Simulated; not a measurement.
## Several settings converged on PtS (Pmm2, 4 atoms in the cell)

```
CELL_PARAMETERS angstrom
      3.48398     0.00000     0.00000
      0.00000     3.48398     0.00000
      0.00000     0.00000     6.09794
ATOMIC_POSITIONS crystal
  Pt 0.50000 0.00000 0.50820
  Pt 0.00000 0.50000 0.00000
  S  0.00000 0.00000 0.75000
  S  0.00000 0.00000 0.25000
```

Base method: PBEsol, default PAW files made with PBE (plane waves).

Base settings: basis.ecutwfc = 420 eV; kpoints.mp_grid.grid = 7 7 4; hamiltonian.xc = pbesol; hamiltonian.pseudopotentials = {kind: paw} (the program's default PAW files); scf.occupations.method = fermi_dirac; scf.occupations.width = 0.01 eV.

The count of work is k-points × plane waves × bands × iterations; it is no time. 

**The cutoff for other potential files**

Level: DFT, PBEsol, plane waves, harder PAW files (source: dft) made with PBE.

In this ladder: hamiltonian.pseudopotentials = {kind: paw, source: dft}.

The second cell is the first with its lattice scaled by 0.98.

The mesh stays at the base's, so the ladder's end is converged at best in this setting alone.

The first pressure column holds the program's estimate of the finite-basis (Pulay) stress, which hides part of the cutoff error; the other is without it.

Only quantities that move along the ladder and can be compared are tabulated.

| basis.ecutwfc | free energy less the last step's (meV/atom) | energy of the compressed cell less the first (meV/atom) | pressure (GPa) | pressure without the Pulay estimate (GPa) | largest difference of a force vector from the last step's (eV/Å) | count of work / last |
|---|---|---|---|---|---|---|
| 255 eV | 6686.67 | -32.50 | -5.21 | -237.42 | 0.270 | 0.10 |
| 315 eV | 1453.19 | 18.22 | -0.51 | -72.18 | 0.033 | 0.15 |
| 400 eV | 122.02 | 23.07 | -1.70 | -10.63 | 0.011 | 0.21 |
| 485 eV | 5.86 | 23.83 | -1.54 | -2.16 | 0.001 | 0.27 |
| 570 eV | 0.93 | 23.81 | -1.53 | -1.54 | 0.000 | 0.35 |
| 685 eV | 0.64 | 23.79 | -1.53 | -1.54 | 0.000 | 0.46 |
| 855 eV | 0.33 | 23.79 | -1.53 | -1.54 | 0.000 | 0.65 |
| 1140 eV | 0.00 | 23.78 | -1.53 | -1.54 | 0.000 | 1.0 |

Coarsest basis.ecutwfc that holds the pressure within 0.2 GPa of the last step, with all finer ones: 400 eV, at 0.21 of the last step's count of work; the step before is off by 1.0 GPa.

Coarsest basis.ecutwfc that holds the forces within 0.005 eV/Å of the last step, with all finer ones: 485 eV, at 0.27 of the last step's count of work; the step before is off by 0.011 eV/Å.

Coarsest basis.ecutwfc that holds the free energy within 5 meV/atom of the last step, with all finer ones: 570 eV, at 0.35 of the last step's count of work; the step before is off by 5.9 meV/atom.

The energy difference between the two cells stays within 1 meV/atom of the last step's from 400 eV on, the total only from 570 eV on: much of the error is common to both cells and cancels.

At the lowest cutoff the pressure without the Pulay estimate lies 236 GPa under the last step's, the usual sign of Pulay stress in an incomplete plane-wave basis.

**The relaxed cell against the cutoff**

On PtS (P4_2/mmc, 4 atoms in the cell): atoms on their sites.

In this ladder: relax = cell and atoms.

The mesh stays at the base's, so the ladder's end is converged at best in this setting alone.

Only quantities that move along the ladder and can be compared are tabulated.

```tsv
basis.ecutwfc	relaxed volume (Å³/atom)	relaxation steps
210 eV	17.835	59
250 eV	18.377	14
295 eV	18.349	11
355 eV	18.316	6
420 eV	18.311	4
505 eV	18.311	4
630 eV	18.310	4
840 eV	18.310	4
```

Coarsest basis.ecutwfc that holds the relaxed volume within 0.018 Å³/atom of the last step, with all finer ones: 355 eV; the step before is off by 0.039 Å³/atom.

At the lowest cutoff the cell relaxes to a volume 2.6 % smaller than at the highest. The program relaxes on a stress corrected for the finite basis.

On the base run: the starting cell comes from a database of computed structures (which also holds hypothetical and non-ambient phases and stackings), without a prior relaxation at this level. Its lattice was rescaled by up to half a per cent. One atom was moved a little off its site on purpose.

Keys are those of the program.
